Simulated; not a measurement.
# GeRh₂: a form to analyse

```cif
data_Ge2Rh4
_chemical_formula_sum 'Rh4 Ge2'
_space_group_name_H-M_alt 'P4/nmm :1'
_space_group_IT_number 129
_space_group_name_Hall 'P 4ab 2ab -1ab'
_cell_length_a 3.81094
_cell_length_b 3.81094
_cell_length_c 6.20310
_cell_angle_alpha 90.000
_cell_angle_beta 90.000
_cell_angle_gamma 90.000
loop_
_space_group_symop_operation_xyz
  'x, y, z'
  '-y+1/2, x+1/2, z'
  '-x, -y, z'
  'y+1/2, -x+1/2, z'
  'x+1/2, -y+1/2, -z'
  '-y, -x, -z'
  '-x+1/2, y+1/2, -z'
  'y, x, -z'
  '-x+1/2, -y+1/2, -z'
  'y, -x, -z'
  'x+1/2, y+1/2, -z'
  '-y, x, -z'
  '-x, y, z'
  'y+1/2, x+1/2, z'
  'x, -y, z'
  '-y+1/2, -x+1/2, z'
loop_
_atom_site_label
_atom_site_type_symbol
_atom_site_symmetry_multiplicity
_atom_site_Wyckoff_symbol
_atom_site_fract_x
_atom_site_fract_y
_atom_site_fract_z
_atom_site_occupancy
Rh1 Rh 2 a 0.00000 0.00000 0.00000 1
Rh2 Rh 2 c 0.50000 0.00000 0.35119 1
Ge1 Ge 2 c 0.00000 0.50000 0.26387 1
```

### Question
Which lines does a powder of this crystal give with Cu Kα1 radiation (λ = 1.54056 Å)?

### Answer
Simulated powder pattern, Cu Kα1, λ = 1.54056 Å (kinematic, ideal powder, no thermal factors, no anomalous dispersion; the 30 strongest lines at most, above 1 %, up to 2θ = 90°):

```tsv
2θ (°)	d (Å)	I/Imax (%)	hkl
14.27	6.203	11	(001)
33.22	2.695	12	(110)
36.32	2.472	100	(111)
37.35	2.406	23	(102)
43.74	2.068	24	(003)
44.50	2.034	80	(112)
47.69	1.905	60	(200)
50.03	1.821	1.7	(201)
50.15	1.817	15	(103)
59.56	1.551	1.5	(004)
62.09	1.494	9.8	(212)
66.70	1.401	26	(203)
69.74	1.347	19	(220)
69.93	1.344	6.5	(114)
71.71	1.315	9.7	(213)
79.46	1.205	1.8	(310)
79.65	1.203	2.5	(204)
81.25	1.183	18	(311)
81.53	1.180	8.9	(105)
81.88	1.176	2.2	(302)
86.06	1.129	13	(223)
86.24	1.127	4.6	(115)
86.59	1.123	23	(312)
```

The structure was relaxed: PBE, not spin-polarised, no dispersion term. The cell is a decorated prototype, which may or may not be a known phase. By spglib and pymatgen, symprec 0.01 Å.
